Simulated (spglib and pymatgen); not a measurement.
## Ga3GePt8: a form to analyse

Input:

```
Ga3GePt8
1.0
    5.58731     0.00000     0.00000
    0.00000     4.12566     0.00000
   -0.01958     0.00000     8.00148
Ga Ge Pt
3 1 8
Direct
  0.69600   0.00000   0.60180
  0.79980   0.50000   0.10780
  0.30490   0.50000   0.39570
  0.19710   0.00000   0.89610
  0.64750   0.00000   0.92690
  0.15480   0.00000   0.57380
  0.34470   0.50000   0.07110
  0.84680   0.50000   0.42810
  0.54680   0.00000   0.29470
  0.04810   0.00000   0.20280
  0.45840   0.50000   0.70100
  0.95500   0.50000   0.80030
```

Problem. Determine the space group and list the independent atoms.

Solution. Monoclinic, point group m, Pearson symbol mP12; the primitive cell holds 12 atoms. Sites, in one of the equivalent choices of origin:

Space group Pm (No. 6); a = 5.587 Å, b = 4.126 Å, c = 8.001 Å, α = 90.00°, β = 90.14°, γ = 90.00°

```
atom  site  symmetry       x       y       z
----  ----  --------  ------  ------  ------
Ga      1a         m  0.6960  0.0000  0.6018
Ga      1b         m  0.7998  0.5000  0.1078
Ga      1b         m  0.3049  0.5000  0.3957
Ge      1a         m  0.1971  0.0000  0.8961
Pt      1a         m  0.6475  0.0000  0.9269
Pt      1a         m  0.1548  0.0000  0.5738
Pt      1b         m  0.3447  0.5000  0.0711
Pt      1b         m  0.8468  0.5000  0.4281
Pt      1a         m  0.5468  0.0000  0.2947
Pt      1a         m  0.0481  0.0000  0.2028
Pt      1b         m  0.4584  0.5000  0.7010
Pt      1b         m  0.9550  0.5000  0.8003
```

Coordinates from mp-1224871 of the Materials Project (computed, not measured). By spglib and pymatgen, symprec 0.01 Å.
